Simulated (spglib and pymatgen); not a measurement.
# SrHgAs$_{2}$O$_{7}$ structure problem

Space group P-1 (No. 2); a = 5.928 Å, b = 7.422 Å, c = 7.681 Å, α = 101.71°, β = 90.07°, γ = 98.74°

```tsv
atom	site	symmetry	x	y	z
Sr	2i	1	0.3109	0.7269	0.0629
Hg	2i	1	0.6887	0.1730	0.4048
As	2i	1	0.1851	0.2247	0.1830
As	2i	1	0.2104	0.3324	0.6195
O	2i	1	0.0599	0.7754	0.3497
O	2i	1	0.2363	0.3692	0.0380
O	2i	1	0.2136	0.3789	0.3988
O	2i	1	0.3917	0.0844	0.1749
O	2i	1	0.4166	0.1929	0.6341
O	2i	1	0.7179	0.4485	0.2605
O	2i	1	0.9107	0.1071	0.1588
```

**Question.** Compute the powder pattern for Cu Kα radiation (λ = 1.54184 Å).

**Answer.** Simulated powder pattern, Cu Kα, λ = 1.54184 Å (kinematic, ideal powder, no thermal factors, no anomalous dispersion; the 30 strongest lines at most, above 1 %, up to 2θ = 90°):

```json
[
 {"2θ (°)": "11.77", "d (Å)": "7.517", "I/Imax (%)": "50", "hkl": "(001)"},
 {"2θ (°)": "18.00", "d (Å)": "4.929", "I/Imax (%)": "25", "hkl": "(1 -1 0)"},
 {"2θ (°)": "18.76", "d (Å)": "4.729", "I/Imax (%)": "31", "hkl": "(011)"},
 {"2θ (°)": "24.80", "d (Å)": "3.590", "I/Imax (%)": "81", "hkl": "(020)"},
 {"2θ (°)": "25.20", "d (Å)": "3.534", "I/Imax (%)": "30", "hkl": "(0 -2 1)"},
 {"2θ (°)": "27.04", "d (Å)": "3.297", "I/Imax (%)": "18", "hkl": "(1 -2 0)"},
 {"2θ (°)": "27.63", "d (Å)": "3.228", "I/Imax (%)": "22", "hkl": "(1 -2 1)"},
 {"2θ (°)": "27.77", "d (Å)": "3.212", "I/Imax (%)": "51", "hkl": "(-1 0 2)"},
 {"2θ (°)": "28.64", "d (Å)": "3.117", "I/Imax (%)": "100", "hkl": "(102)"},
 {"2θ (°)": "29.42", "d (Å)": "3.036", "I/Imax (%)": "47", "hkl": "(1 1 -2)"},
 {"2θ (°)": "30.53", "d (Å)": "2.928", "I/Imax (%)": "57", "hkl": "(200)"},
 {"2θ (°)": "30.70", "d (Å)": "2.912", "I/Imax (%)": "19", "hkl": "(0 -2 2)"},
 {"2θ (°)": "31.14", "d (Å)": "2.872", "I/Imax (%)": "30", "hkl": "(2 -1 0)"},
 {"2θ (°)": "31.18", "d (Å)": "2.868", "I/Imax (%)": "21", "hkl": "(120)"},
 {"2θ (°)": "31.31", "d (Å)": "2.857", "I/Imax (%)": "26", "hkl": "(1 2 -1)"},
 {"2θ (°)": "31.43", "d (Å)": "2.847", "I/Imax (%)": "15", "hkl": "(-1 2 1)"},
 {"2θ (°)": "31.53", "d (Å)": "2.838", "I/Imax (%)": "24", "hkl": "(-1 1 2)"},
 {"2θ (°)": "32.95", "d (Å)": "2.719", "I/Imax (%)": "26", "hkl": "(1 -2 2)"},
 {"2θ (°)": "34.84", "d (Å)": "2.575", "I/Imax (%)": "16", "hkl": "(210)"},
 {"2θ (°)": "36.46", "d (Å)": "2.464", "I/Imax (%)": "16", "hkl": "(2 -2 0)"},
 {"2θ (°)": "38.34", "d (Å)": "2.348", "I/Imax (%)": "14", "hkl": "(-2 0 2)"},
 {"2θ (°)": "38.49", "d (Å)": "2.339", "I/Imax (%)": "14", "hkl": "(2 -1 2)"},
 {"2θ (°)": "39.29", "d (Å)": "2.293", "I/Imax (%)": "23", "hkl": "(-1 2 2)"},
 {"2θ (°)": "42.98", "d (Å)": "2.104", "I/Imax (%)": "23", "hkl": "(122)"},
 {"2θ (°)": "47.42", "d (Å)": "1.917", "I/Imax (%)": "18", "hkl": "(0 -1 4)"},
 {"2θ (°)": "48.55", "d (Å)": "1.875", "I/Imax (%)": "15", "hkl": "(-2 3 1)"},
 {"2θ (°)": "49.84", "d (Å)": "1.830", "I/Imax (%)": "19", "hkl": "(1 -4 1)"},
 {"2θ (°)": "53.14", "d (Å)": "1.724", "I/Imax (%)": "15", "hkl": "(-3 1 2)"},
 {"2θ (°)": "61.88", "d (Å)": "1.499", "I/Imax (%)": "12", "hkl": "(2 -4 3)"},
 {"2θ (°)": "62.77", "d (Å)": "1.480", "I/Imax (%)": "15", "hkl": "(4 -1 0)"}
]
```

Structure: Materials Project mp-1190152, relaxed with DFT. Analysis: spglib and pymatgen, 0.01 Å.
